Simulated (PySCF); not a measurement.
Si(H)2(OH)(OEt), SMILES CCO[SiH2]O, PBE0/def2-SVP optimised geometry.

```
13

Si    -0.07    -0.55     0.00
O     -0.49     1.06     0.00
O     -0.65    -1.37     1.32
C     -0.21    -1.17     2.65
C     -0.69    -2.30     3.52
H      1.42    -0.55     0.00
H     -0.66    -1.26    -1.16
H     -1.42     1.26    -0.12
H     -0.60    -0.20     3.02
H      0.89    -1.10     2.68
H     -0.38    -2.15     4.56
H     -1.79    -2.37     3.50
H     -0.29    -3.26     3.16
```

Density from PBE0/def2-TZVP (PySCF) at that geometry.

Minimum of the electron density along straight lines between bonded atoms, close to the bond critical point (lines longer than 1.1 times the sum of covalent radii, or with two minima, are not listed):

```
bond    length / Å  ρ at the minimum / e bohr⁻³  ∇²ρ there / e bohr⁻⁵  position (fraction from the first atom)
------  ----------  ---------------------------  --------------------  ---------------------------------------
Si1–O2       1.661                        0.135                  0.77                                     0.41
Si1–O3       1.659                        0.135                  0.79                                     0.41
O3–C4        1.410                        0.256                 -0.51                                     0.65
C4–C5        1.511                        0.258                 -0.68                                     0.51
Si1–H6       1.488                        0.124                  0.13                                     0.49
Si1–H7       1.488                        0.124                  0.14                                     0.49
O2–H8        0.962                        0.355                 -2.42                                     0.81
C4–H9        1.106                        0.278                 -0.96                                     0.65
C4–H10       1.108                        0.276                 -0.95                                     0.64
C5–H11       1.101                        0.271                 -0.91                                     0.64
C5–H12       1.100                        0.272                 -0.91                                     0.64
C5–H13       1.100                        0.272                 -0.92                                     0.64
```
